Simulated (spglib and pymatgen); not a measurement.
This cell was written in a non-standard basis with a shifted origin.

```cif
data_Cl6Cs2LuNa
_chemical_formula_sum 'Cl6 Cs2 Lu1 Na1'
_space_group_name_H-M_alt 'P 1'
_space_group_IT_number 1
_cell_length_a 7.65008
_cell_length_b 7.65008
_cell_length_c 18.73880
_cell_angle_alpha 35.264
_cell_angle_beta 35.264
_cell_angle_gamma 60.000
loop_
_space_group_symop_operation_xyz
  'x, y, z'
loop_
_atom_site_label
_atom_site_type_symbol
_atom_site_fract_x
_atom_site_fract_y
_atom_site_fract_z
_atom_site_occupancy
Cl1 Cl 0.90297 0.80354 0.59445 1
Cl2 Cl 0.38179 0.80354 0.59445 1
Cl3 Cl 0.90297 0.84590 0.07327 1
Cl4 Cl 0.42415 0.84590 0.07327 1
Cl5 Cl 0.42415 0.32472 0.07327 1
Cl6 Cl 0.38179 0.32472 0.59445 1
Cs1 Cs 0.90297 0.32472 0.08386 1
Cs2 Cs 0.90297 0.32472 0.58386 1
Lu1 Lu 0.90297 0.32472 0.83386 1
Na1 Na 0.90297 0.32472 0.33386 1
```

Question: Determine the space group and list the independent atoms.

Answer: Cubic, point group m-3m, Pearson symbol cF40; the primitive cell holds 10 atoms. Sites, in one of the equivalent choices of origin:

Space group Fm-3m (No. 225); a = b = c = 10.8188 Å, α = β = γ = 90.00°

| atom | site | symmetry | x | y | z |
|---|---|---|---|---|---|
| Cs | 8c | -43m | 0.2500 | 0.2500 | 0.2500 |
| Na | 4b | m-3m | 0.5000 | 0.5000 | 0.5000 |
| Lu | 4a | m-3m | 0.0000 | 0.0000 | 0.0000 |
| Cl | 24e | 4m.m | 0.0000 | 0.0000 | 0.2394 |

Coordinates from mp-1111824 of the Materials Project (computed, not measured). Analysis: spglib and pymatgen, 0.01 Å.
